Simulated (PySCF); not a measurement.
Gas-phase reaction: C₂H₆ + 4 CH₂ ⇌ 2 C₃H₇ (n-propyl)

Method: PySCF energies (xtb for GFN2) plus ideal-gas RRHO corrections (1 bar). The comparison is the NASA 1993 polynomial table, which mixes measured and estimated data. † marks an energy on the PBE0/def2-TZVP geometry and frequencies; other levels use their own. MP2 and CCSD(T) freeze the core. 6-31G* has spherical d functions here. Open shells (unrestricted): CH₂ (multiplicity 3), C₃H₇ (n-propyl) (multiplicity 2); the rest are closed-shell singlets. GFN2 has no spin-polarisation term. No R ln 2 is added for the mirror-image form of C₃H₇ (n-propyl). MP2 isn't extrapolated to the basis-set limit; its ΔH°(298 K) is -1235.8 kJ in def2-SVP and -1270.5 kJ in def2-TZVPP. CCSD(T) isn't extrapolated to the basis-set limit. The harmonic model lacks anharmonicity and excited electronic states, which grow with temperature; levels with a mode under 35 cm⁻¹ are left out. Internal rotation in C₂H₆, C₃H₇ (n-propyl) is treated as a harmonic vibration of one conformer, which makes the entropy rough. The table's entry may be an old estimate for CH₂, C₃H₇ (n-propyl) (not checked at source). Warning, point group unlike the PBE0 one: C₃H₇ (n-propyl) (GFN2-xTB).

```json
[
 {"level": "table", "ΔH°(298 K), kJ": "-1270.3", "minus table": "-", "ΔG°(1600 K), kJ": "-566.7"},
 {"level": "BLYP/def2-TZVP†", "ΔH°(298 K), kJ": "-1241.4", "minus table": "28.9", "ΔG°(1600 K), kJ": "-544.9"},
 {"level": "CCSD(T)/def2-SVP†", "ΔH°(298 K), kJ": "-1218.1", "minus table": "52.2", "ΔG°(1600 K), kJ": "-521.6"},
 {"level": "GFN2-xTB", "ΔH°(298 K), kJ": "-1799.1", "minus table": "-528.8", "ΔG°(1600 K), kJ": "-1127.9"},
 {"level": "HF/6-31G*", "ΔH°(298 K), kJ": "-844.4", "minus table": "425.9", "ΔG°(1600 K), kJ": "-126.5"},
 {"level": "HF/def2-TZVP†", "ΔH°(298 K), kJ": "-828.7", "minus table": "441.6", "ΔG°(1600 K), kJ": "-132.2"},
 {"level": "M06-2X/def2-TZVP†", "ΔH°(298 K), kJ": "-1247.5", "minus table": "22.8", "ΔG°(1600 K), kJ": "-550.9"},
 {"level": "MP2/def2-SVP†", "ΔH°(298 K), kJ": "-1235.8", "minus table": "34.5", "ΔG°(1600 K), kJ": "-539.2"},
 {"level": "PBE/def2-SVP", "ΔH°(298 K), kJ": "-1326.5", "minus table": "-56.2", "ΔG°(1600 K), kJ": "-628.3"},
 {"level": "PBE/def2-TZVP†", "ΔH°(298 K), kJ": "-1297.4", "minus table": "-27.1", "ΔG°(1600 K), kJ": "-600.9"},
 {"level": "LDA/def2-TZVP†", "ΔH°(298 K), kJ": "-1515.8", "minus table": "-245.5", "ΔG°(1600 K), kJ": "-819.3"}
]
```
